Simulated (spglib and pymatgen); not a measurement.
# Ba$_{3}$FeRu$_{2}$O$_{9}$: one structure

Space group P6₃/mmc (No. 194); a = 5.813 Å, b = 5.813 Å, c = 14.139 Å, α = 90.00°, β = 90.00°, γ = 120.00°

```csv
atom,site,symmetry,x,y,z
Ba,4f,3m.,0.3333,0.6667,0.0890
Ba,2b,-6m2,0.0000,0.0000,0.2500
Fe,2a,-3m.,0.0000,0.0000,0.0000
Ru,4f,3m.,0.6667,0.3333,0.1603
O,12k,.m.,0.3371,0.1686,0.0822
O,6h,mm2,0.5090,0.0179,0.2500
```

Primitive lattice vectors (Å):
```
 5.8125   0.0000   0.0000
-2.9063   5.0338   0.0000
 0.0000   0.0000  14.1390
```

### Question
Give the reciprocal lattice vectors (with 2π) and the volume of the Brillouin zone.

### Answer
rows in 1/Å:
```
1.0810  0.6241  0.0000
0.0000  1.2482  0.0000
0.0000  0.0000  0.4444
```

Zone volume 0.5996 Å⁻³.

### Question
How many irreducible k-points remain of a Γ-centred 12×12×4 mesh, with time reversal?

### Answer
57 of 576.

Coordinates from mp-1214638 of the Materials Project (computed, not measured). By spglib and pymatgen, symprec 0.01 Å.
